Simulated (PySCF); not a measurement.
dichlorodifluoromethane cation (CCl₂F₂), SMILES ClC(F)(Cl)F (connectivity only; charge and spin as stated), charge +1, multiplicity 2.

The structure is a stationary point at B3LYP-D3(BJ)/def2-SVP. The spin state was assumed, not searched.

These are PBE/def2-TZVP in PySCF values and carry that method's errors.

```
Item                                                                Value
------------------------------------------------  -----------------------
total energy                                          -1157.30849 hartree
point group                                                           C2v
α spin, highest occupied and lowest empty level       -15.12 and -9.09 eV
β spin, highest occupied and lowest empty level      -14.92 and -14.02 eV
dipole moment about the centre of nuclear charge                   1.34 D
mean static polarisability                           42.0 bohr³ (6.23 Å³)
polarisability, principal values                   28.7, 36.9, 60.4 bohr³
⟨S²⟩                                              0.753 (pure state 0.75)
```
